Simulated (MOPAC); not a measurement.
MOPAC input (AM1):

```
AM1 FORCE THERMO(298,298) PRECISE LET UHF MS=0.5 GEO-OK AUX(PRECISION=9) THREADS=1
C6H13

C     2.48346529 1   -0.00657152 1   -0.61515305 1
C     1.12955110 1    0.49023483 1   -0.83944941 1
C     0.08124210 1   -0.18259824 1    0.03990587 1
C     0.28397215 1    0.20001908 1    1.49092926 1
C    -1.31385025 1    0.19314593 1   -0.44019428 1
C    -2.38786229 1   -0.66697817 1    0.17400787 1
H     3.32804721 1    0.48303445 1   -1.10051954 1
H     2.67171247 1   -0.86863679 1    0.02422772 1
H     1.09950529 1    1.60187229 1   -0.66603438 1
H     0.86619635 1    0.32561589 1   -1.92347474 1
H     0.20177505 1   -1.29873247 1   -0.05653347 1
H     1.33026292 1   -0.03074472 1    1.80720758 1
H    -0.41880414 1   -0.36751350 1    2.14699794 1
H     0.10344979 1    1.29198255 1    1.63962866 1
H    -1.35733211 1    0.08846368 1   -1.55740849 1
H    -1.50983916 1    1.27154607 1   -0.20103301 1
H    -2.19893175 1   -1.74724985 1   -0.03775312 1
H    -2.42537327 1   -0.52859512 1    1.28157676 1
H    -3.38615434 1   -0.39479658 1   -0.24688821 1
```

Output:

```
 *******************************************************************************
 **                                                                           **
 **                              MOPAC v23.2.5                                **
 **                                                                           **
 *******************************************************************************
 ** MOPAC's Digital Object Identifier: https://doi.org/10.5281/zenodo.6511958 **
 **                                                                           **
 ** Please cite the open-source release paper for use of this MOPAC version:  **
 ** J. E. Moussa and J. J. P. Stewart (2026)                                  **
 ** MOPAC: An open-source semiempirical molecular orbital program             **
 ** J. Open Source Softw., 11(119), 8025, https://doi.org/10.21105/joss.08025 **
 *******************************************************************************

                              AM1 CALCULATION RESULTS

 *******************************************************************************
 *  AM1        - The AM1 Hamiltonian to be used
 *  GEO-OK     - OVERRIDE INTERATOMIC DISTANCE AND OTHER SAFETY CHECKS
 *  UHF        - UNRESTRICTED HARTREE-FOCK CALCULATION
 *  MS=        - IN MECI, MAGNETIC COMPONENT OF SPIN =  0.5
 *  LET        - OVERRIDE SOME SAFETY CHECKS
 *  PRECISE    - TIGHTER CRITERIA TO BE USED
 *  FORCE      - FORCE CALCULATION SPECIFIED
 *  AUX        - OUTPUT AUXILIARY INFORMATION
 *  THERMO     - THERMODYNAMIC QUANTITIES TO BE CALCULATED
 *******************************************************************************
AM1 FORCE THERMO(298,298) PRECISE LET UHF MS=0.5 GEO-OK AUX(PRECISION=9) THREADS=1
 C6H13

   ATOM   CHEMICAL          X               Y               Z
  NUMBER   SYMBOL      (ANGSTROMS)     (ANGSTROMS)     (ANGSTROMS)

     1       C          2.48346529  *  -0.00657152  *  -0.61515305  *
     2       C          1.12955110  *   0.49023483  *  -0.83944941  *
     3       C          0.08124210  *  -0.18259824  *   0.03990587  *
     4       C          0.28397215  *   0.20001908  *   1.49092926  *
     5       C         -1.31385025  *   0.19314593  *  -0.44019428  *
     6       C         -2.38786229  *  -0.66697817  *   0.17400787  *
     7       H          3.32804721  *   0.48303445  *  -1.10051954  *
     8       H          2.67171247  *  -0.86863679  *   0.02422772  *
     9       H          1.09950529  *   1.60187229  *  -0.66603438  *
    10       H          0.86619635  *   0.32561589  *  -1.92347474  *
    11       H          0.20177505  *  -1.29873247  *  -0.05653347  *
    12       H          1.33026292  *  -0.03074472  *   1.80720758  *
    13       H         -0.41880414  *  -0.36751350  *   2.14699794  *
    14       H          0.10344979  *   1.29198255  *   1.63962866  *
    15       H         -1.35733211  *   0.08846368  *  -1.55740849  *
    16       H         -1.50983916  *   1.27154607  *  -0.20103301  *
    17       H         -2.19893175  *  -1.74724985  *  -0.03775312  *
    18       H         -2.42537327  *  -0.52859512  *   1.28157676  *
    19       H         -3.38615434  *  -0.39479658  *  -0.24688821  *

          CARTESIAN COORDINATES

    NO.       ATOM           X           Y           Z

     1         C          2.4835     -0.0066     -0.6152
     2         C          1.1296      0.4902     -0.8394
     3         C          0.0812     -0.1826      0.0399
     4         C          0.2840      0.2000      1.4909
[...]
 VIBRATION         48   48A           ATOM PAIR      ENERGY CONTRIBUTION    RADIAL
 FREQUENCY          3154.29         C  4 -- H 13         +34.1% ( 56.2%)     96.7%
 TRANSITION DIPOLE   0.0182         C  4 -- H 14         +33.1% ( 55.4%)     96.5%
 TRAVEL (Ang.)       0.2583         C  4 -- H 12         +31.5% ( 54.1%)     96.2%
 REDUCED MASS        0.3205         C  6 -- H 17          +0.3% (  5.5%)     96.6%
 EFFECTIVE MASS      1.1268
 FORCE CONSTANT      1.8787

 VIBRATION         49   49A           ATOM PAIR      ENERGY CONTRIBUTION    RADIAL
 FREQUENCY          3155.58         C  6 -- H 18         +32.9% ( 55.3%)     96.5%
 TRANSITION DIPOLE   0.0074         C  6 -- H 17         +32.6% ( 55.0%)     96.4%
 TRAVEL (Ang.)       0.2603         C  6 -- H 19         +32.3% ( 54.8%)     96.3%
 REDUCED MASS        0.3153         C  5 -- H 16          +0.5% (  6.6%)     91.1%
 EFFECTIVE MASS      1.1312
 FORCE CONSTANT      1.8500

 VIBRATION         50   50A           ATOM PAIR      ENERGY CONTRIBUTION    RADIAL
 FREQUENCY          3223.03         C  1 -- H  7         +57.5% ( 77.9%)     98.5%
 TRANSITION DIPOLE   0.1924         C  1 -- H  8         +41.1% ( 65.9%)     97.2%
 TRAVEL (Ang.)       0.1967         C  1 -- C  2          +1.2% ( 11.2%)      0.3%
 REDUCED MASS        0.5407         C  2 -- H  9          +0.1% (  3.4%)     94.7%
 EFFECTIVE MASS      1.5833
 FORCE CONSTANT      3.3094

 VIBRATION         51   51A           ATOM PAIR      ENERGY CONTRIBUTION    RADIAL
 FREQUENCY          3236.82         C  1 -- H  8         +58.3% ( 75.3%)     97.4%
 TRANSITION DIPOLE   0.1436         C  1 -- H  7         +41.0% ( 63.2%)     94.8%
 TRAVEL (Ang.)       0.2053         C  1 -- C  2          +0.5% (  7.2%)     99.0%
 REDUCED MASS        0.4942
 EFFECTIVE MASS      1.2308
 FORCE CONSTANT      3.0505

      SYMMETRY NUMBER FOR POINT-GROUP C1  =  1

          SYSTEM IS A GROUND STATE

 C6H13

          MOLECULE IS NOT LINEAR

          THERE ARE 51 GENUINE VIBRATIONS IN THIS SYSTEM
          THIS THERMODYNAMICS CALCULATION IS LIMITED TO
          MOLECULES WHICH HAVE NO INTERNAL ROTATIONS

                    CALCULATED THERMODYNAMIC PROPERTIES
                                          *
   TEMP. (K)   PARTITION FUNCTION   H.O.F.    ENTHALPY  HEAT CAPACITY ENTROPY
                                   KCAL/MOL   CAL/MOLE    CAL/K/MOL  CAL/K/MOL

 298.00  VIB.     0.2945D+03                  3624.2423    23.5407    23.4599
         ROT.     0.1829D+06                   888.2803     2.9808    27.0587
         INT.     0.5386D+08                  4512.5226    26.5215    50.5186
         TRA.     0.7599D+27                  1480.4672     4.9680    39.2372
         TOT.                       -8.582    5992.9898    31.4895    89.7558

   *: NOTE: HEATS OF FORMATION ARE RELATIVE TO THE
            ELEMENTS IN THEIR STANDARD STATE AT 298K
              (=  Standard Enthalpy of Formation).

            Hvib:  Zero-point energy is not included.
                   frequencies of less than zero cm-1 are not included.
            Hrot = (3/2)RT
            Htra = (3/2)RT + pV = (5/2)RT

            Heat capacity is Cp, not Cv

          For more information, see: HTTP://OpenMOPAC.net/Manual/thermochemistry.html

           FORCE CONSTANT IN CARTESIAN COORDINATES (Millidynes/A)

    ATOM   CHEMICAL       X               Y               Z
   NUMBER   SYMBOL  FORCE CONSTANT  FORCE CONSTANT  FORCE CONSTANT

      1       C       10.337102        9.084973        1.389162
      2       C        9.968143        8.508622        7.457821
      3       C        9.132817        8.967812        8.931901
      4       C        8.243390        8.369274        8.454181
      5       C        8.842582        8.964680        8.382780
      6       C        8.319330        8.617768        8.074199
      7       H        2.037715        4.408359        0.188977
      8       H        2.170173        4.294075        0.195796
      9       H        1.258041        1.884061        3.446132
     10       H        1.204471        1.821070        3.508654
     11       H        1.616162        2.017327        3.148824
     12       H        5.149619        0.696390        0.924498
     13       H        1.156181        4.857166        0.761617
     14       H        1.661231        1.701661        3.398960
     15       H        0.947126        2.491529        3.333213
     16       H        1.749375        1.458929        3.549736
     17       H        1.657674        1.566762        3.531599
     18       H        0.722430        2.556026        3.484104
     19       H        5.055507        0.814816        0.883218

 **********************
 *                    *
 * JOB ENDED NORMALLY *
 *                    *
 **********************

 == MOPAC DONE ==
```
